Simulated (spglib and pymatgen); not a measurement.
```
Cs2WCl6
1.0
    0.00000     5.18929     5.18929
    5.18929     0.00000     5.18929
    5.18929     5.18929     0.00000
Cs W Cl
2 1 6
Direct
  0.75000   0.75000   0.75000
  0.25000   0.25000   0.25000
  0.00000   0.00000   0.00000
  0.23034   0.76966   0.23034
  0.76966   0.23034   0.76966
  0.23034   0.76966   0.76966
  0.76966   0.23034   0.23034
  0.23034   0.23034   0.76966
  0.76966   0.76966   0.23034
```

Q: Compute the reciprocal basis b1, b2, b3 (a_i·b_j = 2π δ_ij).

A: rows in 1/Å:
```
-0.6054   0.6054   0.6054
 0.6054  -0.6054   0.6054
 0.6054   0.6054  -0.6054
```

Zone volume 0.8875 Å⁻³.

Q: How many irreducible k-points remain of a Γ-centred 7×7×7 mesh, with time reversal?

A: 20 of 343.

Structure: Materials Project mp-30234, relaxed with DFT. Analysis: spglib and pymatgen, 0.01 Å.
